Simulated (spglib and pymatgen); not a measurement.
# In$_{2}$Ni$_{3}$S$_{2}$: one structure

An unreduced description of a crystal follows.

```
In2Ni3S2
1.0
    0.00000     3.10480    -4.49403
   -2.68884    -1.55240    -4.49403
   -5.37768     3.10480    -4.49403
In Ni S
2 3 2
Direct
  0.26521   0.60187   0.29727
  0.26521   0.60187   0.79727
  0.76521   0.10187   0.79727
  0.76521   0.60187   0.29727
  0.26521   0.10187   0.29727
  0.71137   0.04803   0.57419
  0.81905   0.15572   0.02035
```

Task: Reduce this cell to its standard setting and name the space group.

Result: Trigonal, point group -3m, Pearson symbol hR7; the primitive cell holds 7 atoms. Sites, in one of the equivalent choices of origin:

Space group R-3m, hexagonal axes (No. 166); a = 5.3777 Å, b = 5.3777 Å, c = 13.4821 Å, α = 90.00°, β = 90.00°, γ = 120.00°

```
atom  site  symmetry       x       y       z
----  ----  --------  ------  ------  ------
In      3b       -3m  0.0000  0.0000  0.5000
In      3a       -3m  0.0000  0.0000  0.0000
Ni      9d      .2/m  0.5000  0.5000  0.5000
S       6c        3m  0.0000  0.0000  0.2769
```

Coordinates from mp-20708 of the Materials Project (computed, not measured). Worked out with spglib and pymatgen to 0.01 Å.
